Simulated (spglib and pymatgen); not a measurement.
Space group P3m1 (No. 156); a = 4.703 Å, b = 4.703 Å, c = 7.294 Å, α = 90.00°, β = 90.00°, γ = 120.00°

```
atom  site  symmetry       x       y       z
----  ----  --------  ------  ------  ------
K       1a       3m.  0.0000  0.0000  0.1586
Na      1b       3m.  0.3333  0.6667  0.6895
B       1b       3m.  0.3333  0.6667  0.3396
B       1c       3m.  0.6667  0.3333  0.8492
H       1b       3m.  0.3333  0.6667  0.1712
H       1c       3m.  0.6667  0.3333  0.0171
H       3d       .m.  0.3818  0.1909  0.7919
H       3d       .m.  0.0482  0.5241  0.3945
```

List the spots of the zero-order Laue zone for the beam along [101].

one of each Friedel pair, out to 0.77 1/Å (kinematic intensities, thin crystal, no double diffraction; above 0.5 % of the strongest):

```
hkl      g (1/Å)  d (Å)  I (%)
-------  -------  -----  -----
010        0.245  4.073    5.7
1 0 -1     0.281  3.556    100
1 -1 -1    0.281  3.556    2.8
1 1 -1     0.447  2.238    6.7
1 -2 -1    0.447  2.238    6.7
020        0.491  2.037    5.7
2 -1 -2    0.506  1.976     14
2 0 -2     0.562  1.778    0.5
2 -2 -2    0.562  1.778     18
1 2 -1     0.664  1.506    2.3
1 -3 -1    0.664  1.506     12
2 1 -2     0.705  1.418     10
2 -3 -2    0.705  1.418    3.5
030        0.736  1.358     19
3 -1 -3    0.769  1.301    6.9
3 -2 -3    0.769  1.301     11
```

Structure: Materials Project mp-571414, relaxed with DFT. (spglib and pymatgen; tolerance 0.01 Å.)
